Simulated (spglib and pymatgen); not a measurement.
Space group P6₃/m (No. 176); a = 6.3222 Å, b = 6.3222 Å, c = 3.5255 Å, α = 90.00°, β = 90.00°, γ = 120.00°

| atom | site | symmetry | x | y | z |
|---|---|---|---|---|---|
| Ho | 2c | -6.. | 0.3333 | 0.6667 | 0.2500 |
| H | 6h | m.. | 0.2788 | 0.1388 | 0.2500 |
| O | 6h | m.. | 0.3977 | 0.3128 | 0.2500 |

In the conventional cell, repeated periodically, the Ho atom at (0.3333, 0.6667, 0.2500) of the first cell is replaced by Sc; no atom relaxes.

Problem. Which space group has the crystal after this change?

Solution. Hexagonal, point group -6 (order 6, from 12), Pearson symbol hP14. (No energy is implied.) Sites in one of the equivalent settings:

Space group P-6 (No. 174); a = 6.3222 Å, b = 6.3222 Å, c = 3.5255 Å, α = 90.00°, β = 90.00°, γ = 120.00°

| atom | site | symmetry | x | y | z |
|---|---|---|---|---|---|
| Sc | 1c | -6.. | 0.3333 | 0.6667 | 0.0000 |
| Ho | 1f | -6.. | 0.6667 | 0.3333 | 0.5000 |
| H | 3j | m.. | 0.2788 | 0.1388 | 0.0000 |
| H | 3k | m.. | 0.1400 | 0.2788 | 0.5000 |
| O | 3k | m.. | 0.0850 | 0.3977 | 0.5000 |
| O | 3j | m.. | 0.3977 | 0.3128 | 0.0000 |

The structure is the DFT-relaxed one (GGA, GGA+U or r2SCAN) of Materials Project entry mp-24075. (spglib and pymatgen; tolerance 0.01 Å.)
